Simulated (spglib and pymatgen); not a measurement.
# Rb₂PdI₆: a form to analyse

This cell was written in a non-standard basis with a shifted origin.

```
CELL_PARAMETERS angstrom
     -5.72500     0.00000    -5.72500
      0.00000     5.72500     5.72500
     11.45001    11.45001    11.45001
ATOMIC_POSITIONS crystal
  I  0.55472 0.79399 0.98987
  I  0.07856 0.27015 0.51371
  I  0.03088 0.79399 0.98987
  I  0.07856 0.74631 0.51371
  I  0.03088 0.27015 0.98987
  I  0.55472 0.74631 0.51371
  Pd 0.55472 0.27015 0.75179
  Rb 0.55472 0.27015 0.50179
  Rb 0.55472 0.27015 0.00179
```

Task: Find the space group, the conventional cell and the occupied Wyckoff positions.

Result: Cubic, point group m-3m, Pearson symbol cF36; the primitive cell holds 9 atoms. Sites, in one of the equivalent choices of origin:

Space group Fm-3m (No. 225); a = 11.450 Å, b = 11.450 Å, c = 11.450 Å, α = 90.00°, β = 90.00°, γ = 90.00°

```tsv
atom	site	symmetry	x	y	z
Rb	8c	-43m	0.2500	0.2500	0.2500
Pd	4a	m-3m	0.0000	0.0000	0.0000
I	24e	4m.m	0.0000	0.0000	0.2381
```

Coordinates from mp-628606 of the Materials Project (computed, not measured). By spglib and pymatgen, symprec 0.01 Å.
